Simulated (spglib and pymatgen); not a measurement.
```cif
data_Dy20Tl12
_chemical_formula_sum 'Dy20 Tl12'
_space_group_name_H-M_alt 'I4/mcm'
_space_group_IT_number 140
_space_group_name_Hall '-I 4 2c'
_cell_length_a 8.04871
_cell_length_b 8.04871
_cell_length_c 14.45915
_cell_angle_alpha 90.000
_cell_angle_beta 90.000
_cell_angle_gamma 90.000
loop_
_atom_site_label
_atom_site_type_symbol
_atom_site_symmetry_multiplicity
_atom_site_Wyckoff_symbol
_atom_site_fract_x
_atom_site_fract_y
_atom_site_fract_z
_atom_site_occupancy
Dy1 Dy 4 c 0.00000 0.00000 0.00000 1
Dy2 Dy 16 l 0.16174 0.33826 0.15099 1
Tl1 Tl 4 a 0.00000 0.00000 0.25000 1
Tl2 Tl 8 h 0.36571 0.13429 0.00000 1
```

Task: Decompose the zone-centre vibrations into irreducible representations and say which are IR or Raman active.

Result: Point group 4/mmm, 16 atoms in the primitive cell, 48 modes. Γ = 3A1g + 3A2g + 2B1g + 3B2g + 5Eg + 2A1u + 5A2u + 3B1u + B2u + 8Eu. Acoustic: A2u + Eu. IR active: 4A2u + 7Eu. Raman active: 3A1g + 2B1g + 3B2g + 5Eg. Silent: 3A2g + 2A1u + 3B1u + B2u. (Labels as in phonopy's character tables, standard setting.)

Structure: Materials Project mp-1189395, relaxed with DFT. (spglib and pymatgen; tolerance 0.01 Å.)
